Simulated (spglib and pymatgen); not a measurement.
A powder of PrZn₅ is hexagonal.

Simulated powder pattern, Cu Kα1, λ = 1.54056 Å (kinematic, ideal powder, no thermal factors, no anomalous dispersion; the 18 strongest lines at most, above 1 %, up to 2θ = 90°):

```csv
2θ (°),I/Imax (%)
28.60,38
33.43,29
38.79,34
39.85,100
42.91,26
44.56,12
55.46,13
56.83,11
59.21,19
59.75,5.3
64.10,23
70.23,17
76.34,5.0
76.55,14
77.51,4.4
83.24,3.5
85.94,20
89.31,3.2
```

Question: What lattice and cell parameters give these lines?

Answer: Centring P, a = b = 5.3566 Å, c = 4.2119 Å, α = β = 90.00°, γ = 120.00°. Lines: 28.60° (1 0 -1 1), 33.43° (1 1 -2 0), 38.79° (2 0 -2 0), 39.85° (1 1 -2 1), 42.91° (0002), 44.56° (2 0 -2 1), 55.46° (1 1 -2 2), 56.83° (2 1 -3 1), 59.21° (2 0 -2 2), 59.75° (3 0 -3 0), 64.10° (3 0 -3 1), 70.23° (2 2 -4 0), 76.34° (3 0 -3 2), 76.55° (1 1 -2 3), 77.51° (3 1 -4 1), 83.24° (4 0 -4 0), 85.94° (2 2 -4 2), 89.31° (2 1 -3 3). The structure behind the pattern has space group P6/mmm (No. 191); the lines alone need not fix it.

Coordinates from mp-12602 of the Materials Project (computed, not measured). (spglib and pymatgen; tolerance 0.01 Å.)
